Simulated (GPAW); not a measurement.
## Input and output of a self-consistent single point for Al2Cu (P1, 3 atoms in the cell) (GPAW)

Level of theory: LDA (Perdew-Wang 92), GPAW PAW datasets LDA (gpaw-data 1.0.1) (plane waves; GPAW).

The input file:

```python
from ase import Atoms
from ase.units import GPa
from gpaw import GPAW, PW

atoms = Atoms(['Al', 'Al', 'Cu'],
              cell=[[4.105180, 0.000000, 0.000000],
                    [0.000000, 4.105180, 0.000000],
                    [0.000000, 0.000000, 2.891310]],
              scaled_positions=[[0.513855, 0.000990, 0.483249],
                                [-0.023203, 0.520512, 0.502821],
                                [0.009348, -0.021502, 0.013929]],
              pbc=True)

calc = GPAW(mode=PW(800),
            xc='LDA',
            kpts={'size': (7, 7, 10), 'gamma': True},
            occupations={'name': 'methfessel-paxton', 'width': 0.1, 'order': 0},
            nbands=-7,
            convergence={'density': 1e-05, 'energy': 1e-05},
            symmetry={'symmorphic': False, 'tolerance': 0.0005},
            maxiter=120)

atoms.calc = calc

energy = atoms.get_potential_energy()
print('Energy (eV):', round(energy, 6))
forces = atoms.get_forces()
print('Forces (eV/Ang):')
print(forces.round(5))
stress = atoms.get_stress()
print('Stress (GPa, Voigt):', (stress / GPa).round(4))
```

Log, with long lists cut:

```
Input parameters:
  convergence: {density: 1e-05,
                energy: 1e-05}
  kpts: {gamma: True,
         size: (7, 7, 10)}
  maxiter: 120
  mode: {ecut: 800.0,
         name: pw}
  nbands: -7
  occupations: {name: methfessel-paxton,
                order: 0,
                width: 0.1}
  symmetry: {symmorphic: False,
             tolerance: 0.0005}

species:
  Al:
    name: Aluminium
    Z: 13.0
    valence: 3
    core: 10
    charge: 0.0
    file: Al.LDA.gz

    # Using partial waves for Al as LCAO basis

  Cu:
    name: Copper
    Z: 29.0
    valence: 11
    core: 18
    charge: 0.0
    file: Cu.LDA.gz

    # Using partial waves for Cu as LCAO basis

Reference energy: -58107.939662  # eV

Spin-paired calculation

Convergence criteria:
 Maximum [total energy] change in last 3 cyles: 1e-05 eV / valence electron
 Maximum integral of absolute [dens]ity change: 1e-05 electrons / valence electron
 Maximum integral of absolute [eigenst]ate change: 4e-08 eV^2 / valence electron
 Maximum number of scf [iter]ations: 120

Symmetries present (total): 1
Symmetries with fractional translations: 0
490 k-points: 7 x 7 x 10 Monkhorst-Pack grid + [0.000000,0.000000,1/20]
246 k-points in the irreducible part of the Brillouin zone
       k-points in crystal coordinates                weights
   0:     0.00000000    0.00000000    0.00000000          1/490
   1:     0.00000000    0.00000000    0.10000000          2/490
   2:     0.00000000    0.00000000    0.20000000          2/490
   [... 7 lines left out ...]
          ...
 245:     0.42857143    0.42857143    0.50000000          2/490

Wave functions: Plane wave expansion
  Cutoff energy: 800.000 eV
  Number of coefficients (min, max): 2486, 2533
  Pulay-stress correction: 0.000000 eV/Ang^3 (de/decut=0.000000)

Occupation numbers: Methfessel-Paxton:
  width: 0.1000  # eV
  order: 0

Eigensolver

Densities:
  Coarse grid: 27*27*20 grid
  Fine grid: 54*54*40 grid
  Total Charge: 0.000000

Density mixing:
  Method: separate
  Backend: pulay
  Linear mixing parameter: 0.05
  old densities: 5
  Damping of long wavelength oscillations: 50

Hamiltonian:
  XC and Coulomb potentials evaluated on a 54*54*40 grid
  External potential:
    NoExternalPotential

Number of atoms: 3
Number of atomic orbitals: 17
Number of bands in calculation: 15
Number of valence electrons: 17
Bands to converge: occupied

Density initialized from atomic densities
  15 bands from LCAO basis set

Atomic positions and initial magnetic moments

Positions:
   0 Al     2.109467    0.004064    1.397223    ( 0.0000,  0.0000,  0.0000)
   1 Al    -0.095252    2.136795    1.453811    ( 0.0000,  0.0000,  0.0000)
   2 Cu     0.038375   -0.088270    0.040273    ( 0.0000,  0.0000,  0.0000)

Unit cell:
           periodic     x           y           z      points  spacing
  1. axis:    yes    4.105180    0.000000    0.000000    27     0.1520
  2. axis:    yes    0.000000    4.105180    0.000000    27     0.1520
  3. axis:    yes    0.000000    0.000000    2.891310    20     0.1446

  Lengths:   4.105180   4.105180   2.891310
  Angles:   90.000000  90.000000  90.000000

Effective grid spacing dv^(1/3) = 0.1495

     iter     time        total  log10-change:
                         energy   eigst   dens
iter:   1 --:--:--   -15.391620
iter:   2 --:--:--   -14.135317   -1.35  -0.98
iter:   3 --:--:--   -13.180111   -0.57  -1.05
iter:   4 --:--:--   -13.172424   -1.36  -1.21
iter:   5 --:--:--   -13.121897   -1.78  -1.37
iter:   6 --:--:--   -13.057848   -2.15  -1.63
   [... 2 lines left out ...]
iter:   9 --:--:--   -13.028067   -3.44  -2.43
iter:  10 --:--:--   -13.025454   -3.38  -2.53
iter:  11 --:--:--   -13.025683   -3.65  -2.76
iter:  12 --:--:--   -13.025424   -4.95  -2.83
iter:  13 --:--:--   -13.025362   -4.36  -2.87
iter:  14 --:--:--   -13.025339c  -4.22  -2.90
iter:  15 --:--:--   -13.025272c  -5.98  -3.25
iter:  16 --:--:--   -13.025231c  -5.64  -3.34
iter:  17 --:--:--   -13.025224c  -6.20  -3.48
iter:  18 --:--:--   -13.025210c  -6.30  -3.53
iter:  19 --:--:--   -13.025206c  -6.42  -3.97
iter:  20 --:--:--   -13.025206c  -7.88c -4.58
iter:  21 --:--:--   -13.025206c  -9.05c -4.64
iter:  22 --:--:--   -13.025206c  -8.45c -4.71
iter:  23 --:--:--   -13.025206c  -8.45c -4.78
iter:  24 --:--:--   -13.025206c  -9.02c -4.97
iter:  25 --:--:--   -13.025206c  -8.80c -5.05c

Converged after 25 iterations.

Dipole moment: (0.714350, 1.653711, -0.633760) |e|*Ang

Energy contributions relative to reference atoms: (reference = -58107.939662)

Kinetic:         -7.154795
Potential:       +7.558903
External:        +0.000000
XC:             -13.489718
Entropy (-ST):   -0.007087
Local:           +0.063948
SIC:             +0.000000
--------------------------
Free energy:    -13.028750
Extrapolated:   -13.025206

Showing only first 2 kpts
 Kpt  Band  Eigenvalues  Occupancy
  0     6      4.09251    2.00000
  0     7      4.13868    2.00000
  0     8      6.28925    1.69778
  0     9      7.27881    0.00000

  1     6      4.39736    2.00000
  1     7      4.43706    2.00000
  1     8      6.38971    0.69727
  1     9      7.38698    0.00000

Fermi level: 6.36220

No gap
No difference between direct/indirect transitions
Energy (eV): -13.025206

Forces in eV/Ang:
  0 Al   -0.43585    0.19604    0.22907
  1 Al    0.28717   -1.23224    0.08947
  2 Cu    0.14872    1.03630   -0.31852

Stress tensor:
     0.024678     0.002426     0.000740
     0.002426     0.017225     0.002570
     0.000740     0.002570     0.021048
Stress (GPa, Voigt): [3.9538 2.7598 3.3723 0.4118 0.1186 0.3886]
```

The run converged in 25 iterations. GPAW prints stress with tension positive.

The starting cell comes from a database of computed structures (which also holds hypothetical and non-ambient phases and stackings), without a prior relaxation at this level. Its atoms were displaced at random from the sites of space group no. 123. Spin polarisation is off. With a pressure of about -3 GPa the cell is away from its equilibrium volume at this level. Forces in this geometry exceed 1 eV/Å.

Cost on one core of a shared machine: roughly 8 min.
